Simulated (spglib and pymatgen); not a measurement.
Total pair distribution g(r) of the ideal crystal, all pairs weighted alike, broadened by a Gaussian of σ = 0.08 Å:

(r (Å), g(r)): (2.8, 0.00); (2.9, 0.05); (3.0, 1.26); (3.1, 6.24); (3.2, 6.47); (3.3, 1.41); (3.4, 0.11); (3.5, 0.92); (3.6, 3.81); (3.7, 3.31); (3.8, 0.61); (3.9, 0.02); (4.0, 0.00); (4.1, 0.00); (4.2, 0.00); (4.3, 0.00); (4.4, 0.00); (4.5, 0.00); (4.6, 0.00); (4.7, 0.00); (4.8, 0.00); (4.9, 0.03); (5.0, 0.72); (5.1, 3.52); (5.2, 3.62); (5.3, 0.78); (5.4, 0.04); (5.5, 0.00); (5.6, 0.00); (5.7, 0.00); (5.8, 0.07); (5.9, 1.31); (6.0, 5.51)

**Question.** To which candidate does the pair distribution belong?
(A) CdAu, P31m (No. 157), a = b = 8.2176 Å, c = 5.8304 Å, α = β = 90.00°, γ = 120.00°
(B) CdI2, R3m, hexagonal axes (No. 160), a = b = 4.2906 Å, c = 131.0520 Å, α = β = 90.00°, γ = 120.00°
(C) Pr2Zn17, R-3m, hexagonal axes (No. 166), a = b = 8.9754 Å, c = 13.0931 Å, α = β = 90.00°, γ = 120.00°
(D) PrCd3, Fm-3m (No. 225), a = b = c = 7.2893 Å, α = β = γ = 90.00°

**Answer.** D, PrCd3, Fm-3m (No. 225), a = b = c = 7.2893 Å, α = β = γ = 90.00°

Other candidates: CdAu, DFT-relaxed, Materials Project mp-16886; CdI2, DFT-relaxed, Materials Project mp-1188728; Pr2Zn17, DFT-relaxed, Materials Project mp-30710.

Structure: Materials Project mp-862755, relaxed with DFT. Analysis: spglib and pymatgen, 0.01 Å.
